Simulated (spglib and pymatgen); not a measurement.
```
CELL_PARAMETERS angstrom
      4.06419     0.00000     0.00000
     -2.03210     3.51969     0.00000
      0.00000     0.00000     6.91073
ATOMIC_POSITIONS crystal
  Eu 0.00000 0.00000 0.00000
  Zn 0.66667 0.33333 0.36594
  Zn 0.33333 0.66667 0.63406
  P  0.66667 0.33333 0.72977
  P  0.33333 0.66667 0.27023
```

Problem. Give it as an XYZ file.

Solution. 
```xyz
5
Lattice="4.0642 0.0000 0.0000 -2.0321 3.5197 0.0000 0.0000 0.0000 6.9107" Properties=species:S:1:pos:R:3 pbc="T T T"
Eu     0.0000     0.0000     0.0000
Zn     2.0321     1.1732     2.5289
Zn     0.0000     2.3465     4.3818
P      2.0321     1.1732     5.0432
P      0.0000     2.3465     1.8675
```

Structure: Materials Project mp-1069383, relaxed with DFT. (spglib and pymatgen; tolerance 0.01 Å.)
